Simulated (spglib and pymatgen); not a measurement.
Tm(FeSn)6 in P6/mmm

Space group P6/mmm (No. 191); a = 5.4120 Å, b = 5.4120 Å, c = 8.9162 Å, α = 90.00°, β = 90.00°, γ = 120.00°

```tsv
atom	site	symmetry	x	y	z
Tm	1a	6/mmm	0.0000	0.0000	0.0000
Fe	6i	2mm	0.5000	0.5000	0.2456
Sn	2c	-6m2	0.3333	0.6667	0.0000
Sn	2d	-6m2	0.3333	0.6667	0.5000
Sn	2e	6mm	0.0000	0.0000	0.3366
```

Problem. How many optical modes are there at Γ, of which symmetry, and which show in IR and Raman spectra?

Solution. Point group 6/mmm, 13 atoms in the primitive cell, 39 modes. Γ = 2A1g + 3B1g + B2g + 3E1g + 3E2g + 5A2u + B1u + B2u + 6E1u + E2u. Acoustic: A2u + E1u. IR active: 4A2u + 5E1u. Raman active: 2A1g + 3E1g + 3E2g. Silent: 3B1g + B2g + B1u + B2u + E2u. (Labels as in phonopy's character tables, standard setting.)

The structure is the DFT-relaxed one (GGA, GGA+U or r2SCAN) of Materials Project entry mp-1104538. (spglib and pymatgen; tolerance 0.01 Å.)
